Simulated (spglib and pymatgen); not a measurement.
Space group R-3, hexagonal axes (No. 148); a = b = 5.5699 Å, c = 14.3129 Å, α = β = 90.00°, γ = 120.00°

| atom | site | symmetry | x | y | z |
|---|---|---|---|---|---|
| Ca | 3b | -3. | 0.0000 | 0.0000 | 0.5000 |
| Ti | 3a | -3. | 0.0000 | 0.0000 | 0.0000 |
| F | 18f | 1 | 0.2409 | 0.2993 | 0.0757 |

The cell is strained by +2 % along [001]; perpendicular directions and fractional coordinates are kept.

Task: What space group results, and how do the sites split?

Result: Trigonal, point group -3 (order 6, from 6), Pearson symbol hR8. (No energy is implied.) Sites in one of the equivalent settings:

Space group R-3, hexagonal axes (No. 148); a = b = 5.570 Å, c = 14.599 Å, α = β = 90.00°, γ = 120.00°

```
atom  site  symmetry       x       y       z
----  ----  --------  ------  ------  ------
Ca      3b       -3.  0.0000  0.0000  0.5000
Ti      3a       -3.  0.0000  0.0000  0.0000
F      18f         1  0.2409  0.2993  0.0757
```

Coordinates from mp-1390902 of the Materials Project (computed, not measured). Analysis: spglib and pymatgen, 0.01 Å.
